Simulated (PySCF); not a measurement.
Gas-phase reaction: 2 CH3GeH3 → 2 GeH4 + C2H4

Method: PySCF energies plus ideal-gas RRHO corrections (1 bar). † marks an energy on the PBE0/def2-TZVP geometry and frequencies; other levels use their own. CCSD(T) freezes the core. 6-31G* has spherical d functions here. All species are closed-shell singlets. Ge: all electrons, no relativistic terms. CCSD(T) isn't extrapolated to the basis-set limit; its ΔH°(298 K) is 125.7 kJ in def2-SVP and 146.5 kJ in def2-TZVPP. The harmonic model lacks anharmonicity and excited electronic states, which grow with temperature; levels with a mode under 35 cm⁻¹ are left out. Internal rotation in CH3GeH3 is treated as a harmonic vibration of one conformer, which makes the entropy rough.

ΔH° and ΔS° at 298 K: CCSD(T)/def2-SVP† 126 kJ, 115 J/K; HF/6-31G* 120 kJ, 117 J/K; PBE/def2-SVP 143 kJ, 115 J/K; r2SCAN/def2-TZVP† 151 kJ, 115 J/K; LDA/def2-TZVP† 173 kJ, 115 J/K.

**Question.** With the heat capacities included, give log10 K (1 bar) at 600, 1200, 1600, 2000, 2500 K from CCSD(T)/def2-SVP†, HF/6-31G*, PBE/def2-SVP, r2SCAN/def2-TZVP†, LDA/def2-TZVP†.

**Answer.** 
| T (K) | CCSD(T)/def2-SVP† | HF/6-31G* | PBE/def2-SVP | r2SCAN/def2-TZVP† | LDA/def2-TZVP† |
|---|---|---|---|---|---|
| 600 | -5.0 | -4.5 | -6.6 | -7.2 | -9.2 |
| 1200 | 0.2 | 0.5 | -0.6 | -0.9 | -1.9 |
| 1600 | 1.4 | 1.7 | 0.8 | 0.6 | -0.1 |
| 2000 | 2.1 | 2.4 | 1.7 | 1.5 | 0.9 |
| 2500 | 2.7 | 2.9 | 2.3 | 2.2 | 1.7 |
